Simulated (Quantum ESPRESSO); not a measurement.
## Electric field gradients in SiO2

```xyz
12
Lattice="8.2771 0.0000 0.0000 0.0000 4.4043 2.4810 0.0000 -4.4043 2.4810" Properties=species:S:1:pos:R:3 pbc="T T T"
Si     7.7583     1.4466     2.5031
Si     0.5187    -1.4466     2.5031
Si     4.6573     1.4466     2.5031
Si     3.6198    -1.4466     2.5031
O      0.0000     0.0000     2.9942
O      4.1385     0.0000     2.9942
O      4.4971    -1.9088     1.2337
O      3.7800     1.9088     1.2337
O      7.9185    -1.9088     1.2337
O      0.3586     1.9088     1.2337
O      2.0693    -1.3758     2.0713
O      6.2078     1.3758     2.0713
```
Geometry: a computed entry of the Materials Project; it was not checked against measured cells. It is SiO2 in Ama2; whether this form has been observed was not checked. Stability against distortions was not tested. Forces on the atoms reach 0.14 eV/Å at this level.

Computed: field gradients by the PAW reconstruction of the field gradient on a scalar-relativistic PBE ground state (a modified build of Quantum ESPRESSO, JTH datasets), 22.5 Ha, k-mesh 3×5×5 through Γ.

```
site                    site symmetry  Vzz (a.u.)   η_Q  ∣C_Q∣ (MHz)
----------------------  -------------  ----------  ----  -----------
Si (atoms 1, 2, 3, 4)               1  under 0.02     –            –
O1 (atoms 5, 6)                     2       0.919  0.19   5.53 (¹⁷O)
O2 (atoms 7, 8, 9, 10)              1       0.933  0.17   5.61 (¹⁷O)
O3 (atoms 11, 12)                   m       0.938  0.14   5.64 (¹⁷O)
```

Quadrupole moments taken as inputs (sizes, barn, from the tables of PySCF and pymatgen): ¹⁷O 0.0256.

Principal values are ordered |Vxx| ≤ |Vyy| ≤ |Vzz|, η = (Vxx − Vyy)/Vzz, and C_Q = eQVzz/h is given by its size. Cores are frozen. Against all-electron runs on small test molecules, this scheme's |Vzz| missed by −2 to +6 % on O.
